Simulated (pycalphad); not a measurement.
Effect of Cu content in Ni-Cu

CALPHAD calculation (pycalphad, COST 507 light-alloy database (1999)), 1 atm. The data set is of 1999 and partly superseded. Phase fractions are per mole of atoms.

```
alloy              liquidus (°C)  first solid  solidus (°C)  phases at 717 °C
-----------------  -------------  -----------  ------------  ----------------
Ni-43.64Cu (wt.%)           1337          fcc          1292          fcc 1.00
Ni-57.55Cu (wt.%)           1294          fcc          1242          fcc 1.00
Ni-84.47Cu (wt.%)              ?          fcc             ?          fcc 1.00
```

Some entries are withheld; supply them.


- Ni-84.47Cu (wt.%), liquidus (°C): 1177
- Ni-84.47Cu (wt.%), solidus (°C): 1148
